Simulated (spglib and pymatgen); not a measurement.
**RbCoNiF₆ in Imma**

Space group Imma (No. 74); a = 7.302 Å, b = 7.376 Å, c = 10.236 Å, α = β = γ = 90.00°

| atom | site | symmetry | x | y | z |
|---|---|---|---|---|---|
| Rb | 4e | mm2 | 0.0000 | 0.2500 | 0.6204 |
| Co | 4a | 2/m.. | 0.0000 | 0.0000 | 0.0000 |
| Ni | 4c | .2/m. | 0.2500 | 0.2500 | 0.2500 |
| F | 4e | mm2 | 0.0000 | 0.7500 | 0.0694 |
| F | 4e | mm2 | 0.0000 | 0.2500 | 0.3306 |
| F | 16j | 1 | 0.1906 | 0.0464 | 0.1221 |

Question: List all atoms of the conventional cell.

Answer: 36 atoms, in fractional coordinates:

```csv
atom,x,y,z
Rb,0.0000,0.2500,0.6204
Rb,0.0000,0.7500,0.3796
Rb,0.5000,0.2500,0.8796
Rb,0.5000,0.7500,0.1204
Co,0.0000,0.0000,0.0000
Co,0.0000,0.5000,0.0000
Co,0.5000,0.0000,0.5000
Co,0.5000,0.5000,0.5000
Ni,0.2500,0.2500,0.2500
Ni,0.2500,0.7500,0.7500
Ni,0.7500,0.2500,0.2500
Ni,0.7500,0.7500,0.7500
F,0.0000,0.2500,0.9306
F,0.0000,0.7500,0.0694
F,0.5000,0.2500,0.5694
F,0.5000,0.7500,0.4306
F,0.0000,0.2500,0.3306
F,0.0000,0.7500,0.6694
F,0.5000,0.2500,0.1694
F,0.5000,0.7500,0.8306
F,0.1906,0.0464,0.1221
F,0.1906,0.4536,0.1221
F,0.1906,0.5464,0.8779
F,0.1906,0.9536,0.8779
F,0.3094,0.0464,0.3779
F,0.3094,0.4536,0.3779
F,0.3094,0.5464,0.6221
F,0.3094,0.9536,0.6221
F,0.6906,0.0464,0.3779
F,0.6906,0.4536,0.3779
F,0.6906,0.5464,0.6221
F,0.6906,0.9536,0.6221
F,0.8094,0.0464,0.1221
F,0.8094,0.4536,0.1221
F,0.8094,0.5464,0.8779
F,0.8094,0.9536,0.8779
```

The structure is the DFT-relaxed one (GGA, GGA+U or r2SCAN) of Materials Project entry mp-1219591. (spglib and pymatgen; tolerance 0.01 Å.)
